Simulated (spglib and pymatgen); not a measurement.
Dy2S3 structure problem

Dy₂S₃: orthorhombic, a = 10.6096 Å, b = 3.8588 Å, c = 10.4761 Å, α = 90.00°, β = 90.00°, γ = 90.00°.

Question: Compute d for (-1 1 1) and (3 -2 0) and their interplanar angle.

Answer: d(-1 1 1) = 3.427 Å, d(3 -2 0) = 1.694 Å, angle between normals 159.1°; both lie in the zone [2 3 -1].

Question: Give the spacings of the planes (-2 2 3) and (-2 0 3) and the angle between them.

Answer: d(-2 2 3) = 1.609 Å, d(-2 0 3) = 2.917 Å, angle between normals 56.5°; both lie in the zone [302].

Question: Give the spacings of the planes (3 -1 2) and (301) and the angle between them.

Answer: d(3 -1 2) = 2.334 Å, d(301) = 3.351 Å, angle between normals 39.8°; both lie in the zone [-1 3 3].

Structure: Materials Project mp-1270, relaxed with DFT. (spglib and pymatgen; tolerance 0.01 Å.)
